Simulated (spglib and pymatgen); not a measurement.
Input:

```xyz
18
Lattice="8.7144 0.0000 0.0000 -4.3572 7.5469 0.0000 0.0000 0.0000 4.0421" Properties=species:S:1:pos:R:3 pbc="T T T"
Tb     4.3572     2.5156     2.0210
Tb     0.0000     5.0313     2.0210
Tb     0.0000     0.0000     0.0000
Ga     1.1829     2.0489     2.0210
Ga    -3.1743     5.4980     2.0210
Ga     6.3485     0.0000     2.0210
Ga     2.2772     3.9442     0.0000
Ga    -2.0800     3.6027     0.0000
Ga     4.1600     0.0000     0.0000
Ni     6.2075     1.2931     0.0000
Ni     2.3733     1.5245     0.0000
Ni     4.4908     4.7293     0.0000
Ni    -1.9839     6.0224     0.0000
Ni     0.1336     2.8176     0.0000
Ni     1.8503     6.2538     0.0000
Ni     3.0926     5.3566     2.0210
Ni    -1.2645     2.1903     2.0210
Ni     2.5291     0.0000     2.0210
```

**Question.** Find the space group, the conventional cell and the occupied Wyckoff positions.

**Answer.** Hexagonal, point group -6m2, Pearson symbol hP18; the primitive cell holds 18 atoms. Sites, in one of the equivalent choices of origin:

Space group P-62m (No. 189); a = 8.714 Å, b = 8.714 Å, c = 4.042 Å, α = 90.00°, β = 90.00°, γ = 120.00°

```tsv
atom	site	symmetry	x	y	z
Tb	2d	-6..	0.3333	0.6667	0.5000
Tb	1a	-62m	0.0000	0.0000	0.0000
Ga	3g	m2m	0.2715	0.2715	0.5000
Ga	3f	m2m	0.0000	0.4774	0.0000
Ni	6j	m..	0.2020	0.3733	0.0000
Ni	3g	m2m	0.7098	0.7098	0.5000
```

Coordinates from mp-1217547 of the Materials Project (computed, not measured). By spglib and pymatgen, symprec 0.01 Å.
